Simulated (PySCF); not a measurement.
Gas-phase reaction: 4 GaCl + 2 CCl4 ⇌ 4 GaCl2 + C2Cl4

Method: PySCF energies plus ideal-gas RRHO corrections (1 bar). † marks an energy on the PBE0/def2-TZVP geometry and frequencies. CCSD(T) freezes the core. Open shells (unrestricted): GaCl2 (multiplicity 2); the rest are closed-shell singlets. B3LYP is the form with VWN-RPA correlation. Ga: all electrons, no relativistic terms. GaCl2: computed as isolated molecules; such fragments, hydroxides, amides, oligomers or adducts are transient or little studied in the gas. CCSD(T) isn't extrapolated to the basis-set limit; its ΔH°(298 K) is -238.7 kJ in def2-SVP and -216.8 kJ in def2-TZVPP. The harmonic model lacks anharmonicity and excited electronic states, which grow with temperature; levels with a mode under 35 cm⁻¹ are left out. Soft modes under 120 cm⁻¹ make the harmonic entropy rough for GaCl2, C2Cl4.

ΔH° and ΔS° at 298 K: B3LYP/def2-TZVP† -171 kJ, -29 J/K; BLYP/def2-TZVP† -137 kJ, -29 J/K; CCSD(T)/def2-TZVPP† -217 kJ, -29 J/K.

Q: With the heat capacities included, give log10 K (1 bar) at 800, 1000, 1400, 1800, 2000 K from B3LYP/def2-TZVP†, BLYP/def2-TZVP†, CCSD(T)/def2-TZVPP†.

A: 
| T (K) | B3LYP/def2-TZVP† | BLYP/def2-TZVP† | CCSD(T)/def2-TZVPP† |
|---|---|---|---|
| 800 | 9.6 | 7.4 | 12.6 |
| 1000 | 7.4 | 5.6 | 9.7 |
| 1400 | 4.8 | 3.5 | 6.5 |
| 1800 | 3.3 | 2.3 | 4.7 |
| 2000 | 2.8 | 1.9 | 4.0 |
